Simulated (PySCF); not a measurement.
Gas-phase reaction: 2 GeF₄ + 3 H₂ ⇌ 2 GeH₃ + 4 F₂

Computed with PySCF and rigid-rotor harmonic-oscillator thermochemistry at 1 bar. † marks an energy on the PBE0/def2-TZVP geometry and frequencies; other levels use their own. MP2 freezes the core. 6-31G* has spherical d functions here. Open shells (unrestricted): GeH₃ (multiplicity 2); the rest are closed-shell singlets. B3LYP is the form with VWN-RPA correlation. Ge: all electrons, no relativistic terms. GeH₃: computed as isolated molecules; such fragments, hydroxides, amides, oligomers or adducts are transient or little studied in the gas. MP2 isn't extrapolated to the basis-set limit.

| level | ΔH°(298 K), kJ |
|---|---|
| B3LYP/6-31G* | (withheld) |
| BLYP/def2-TZVP† | (withheld) |
| HF/def2-TZVP† | 2956 |
| M06-2X/def2-TZVP† | (withheld) |
| MP2/def2-SVP† | 2897 |
| LDA/def2-TZVP† | 2768 |
| ωB97M-V/def2-TZVP† | 2813 |

Task: Some entries are withheld; supply them.

Result: 
- B3LYP/6-31G*, ΔH°(298 K), kJ: 2669
- BLYP/def2-TZVP†, ΔH°(298 K), kJ: 2658
- M06-2X/def2-TZVP†, ΔH°(298 K), kJ: 2994
